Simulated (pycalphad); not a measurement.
Source of the numbers: pycalphad with the COST 507 light-alloy database (1999); pressure 1 atm. The data set is of 1999 and partly superseded. Kinetics are ignored, which matters at the lower temperatures.

Molar enthalpy of Cu-1.1Y (at.%) in equilibrium (SER reference):

```csv
T (K),H (kJ/mol),phases
2000,61.58,liquid
1925,59.22,liquid
1850,56.86,liquid
1775,54.49,liquid
1700,52.13,liquid
1625,49.77,liquid
1550,47.41,liquid
1475,45.04,liquid
1400,42.68,liquid
1325,33.39,fcc + liquid
1250,27.38,fcc + liquid
1175,24.45,fcc + liquid
1100,20.77,fcc + CU6Y
1025,18.61,fcc + CU6Y
950,16.47,fcc + CU6Y
875,14.35,fcc + CU6Y
800,12.25,fcc + CU6Y
725,10.19,fcc + CU6Y
650,8.14,fcc + CU6Y
575,6.13,fcc + CU6Y
500,4.15,fcc + CU6Y
```

Cooling from 1400 K to 1100 K, across the freezing range, releases 21.9 kJ/mol, or 343 J/g. The slope is 31 J/(mol K) in the liquid and 29 J/(mol K) just below the solidus, where it includes any heat of precipitation. Liquidus 1344 K, solidus 1153 K. Changes were sought between steps of 75 K, so a narrower field can be missed.

Database names, with the compositions (at.%) that they take in these runs: CU6Y: Cu 85-87 Y 13-15.
